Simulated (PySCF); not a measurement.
(Z)-pent-2-enenitrile (C5H7N), SMILES C(/CC)=C/C#N. Atoms are numbered in the order given.

```xyz
13

C     -2.2798     0.6274     0.5402
C     -1.2667    -0.4227     0.0622
C     -0.3614     0.1044    -1.0062
C      0.9788     0.2110    -0.9349
C      1.7384    -0.1944     0.2082
N      2.3636    -0.5191     1.1321
H     -1.7683     1.4916     0.9916
H     -2.8978     0.9993    -0.2933
H     -2.9565     0.1994     1.2954
H     -0.6719    -0.7939     0.9112
H     -1.8150    -1.2912    -0.3469
H     -0.8426     0.4534    -1.9276
H      1.5511     0.6216    -1.7717
```
Charge 0, spin multiplicity 1.

Geometry optimised at B3LYP-D3(BJ)/def2-SVP. Other conformers were not sampled.

These are PBE/def2-TZVP in PySCF values and carry that method's errors.

ESP charges are fitted to the potential on shells at 1.4 to 2.0 van der Waals radii. Atomic charges (e):

```json
[
 {"atom": "C1", "IAO": "-0.42", "Mulliken": "-0.37", "meta-Löwdin": "[?]", "ESP fit": "-0.35"},
 {"atom": "C2", "IAO": "-0.27", "Mulliken": "-0.14", "meta-Löwdin": "-0.20", "ESP fit": "0.23"},
 {"atom": "C3", "IAO": "-0.08", "Mulliken": "-0.09", "meta-Löwdin": "[?]", "ESP fit": "-0.11"},
 {"atom": "C4", "IAO": "-0.21", "Mulliken": "-0.05", "meta-Löwdin": "[?]", "ESP fit": "-0.43"},
 {"atom": "C5", "IAO": "0.13", "Mulliken": "-0.26", "meta-Löwdin": "0.10", "ESP fit": "0.48"},
 {"atom": "N6", "IAO": "-0.24", "Mulliken": "0.04", "meta-Löwdin": "-0.22", "ESP fit": "-0.48"},
 {"atom": "H7", "IAO": "0.15", "Mulliken": "0.13", "meta-Löwdin": "0.12", "ESP fit": "0.11"},
 {"atom": "H8", "IAO": "0.14", "Mulliken": "0.12", "meta-Löwdin": "0.11", "ESP fit": "0.09"},
 {"atom": "H9", "IAO": "0.15", "Mulliken": "0.13", "meta-Löwdin": "0.12", "ESP fit": "0.09"},
 {"atom": "H10", "IAO": "0.16", "Mulliken": "0.13", "meta-Löwdin": "[?]", "ESP fit": "0.02"},
 {"atom": "H11", "IAO": "0.16", "Mulliken": "0.11", "meta-Löwdin": "[?]", "ESP fit": "0.00"},
 {"atom": "H12", "IAO": "0.16", "Mulliken": "0.12", "meta-Löwdin": "0.13", "ESP fit": "0.14"},
 {"atom": "H13", "IAO": "0.18", "Mulliken": "0.14", "meta-Löwdin": "[?]", "ESP fit": "0.22"}
]
```

Q: What belongs in the gaps? (An estimate is asked for; the answer gives what the named calculation found.)

A: 
- C1, meta-Löwdin: -0.34
- C3, meta-Löwdin: -0.05
- C4, meta-Löwdin: -0.17
- H10, meta-Löwdin: 0.13
- H11, meta-Löwdin: 0.13
- H13, meta-Löwdin: 0.15

Computed Mayer and Wiberg (Löwdin basis) orders of the bonds:
```
bond    Mayer  Wiberg
------  -----  ------
C1–C2    0.99    1.27
C2–C3    1.01    1.24
C3–C4    1.82    1.93
C4–C5    1.05    1.36
C5–N6    3.05    3.26
C1–H7    0.97    0.91
C1–H8    0.97    0.91
C1–H9    0.96    0.90
C2–H10   0.95    0.83
C2–H11   0.93    0.82
C3–H12   0.93    0.82
C4–H13   0.93    0.80
```
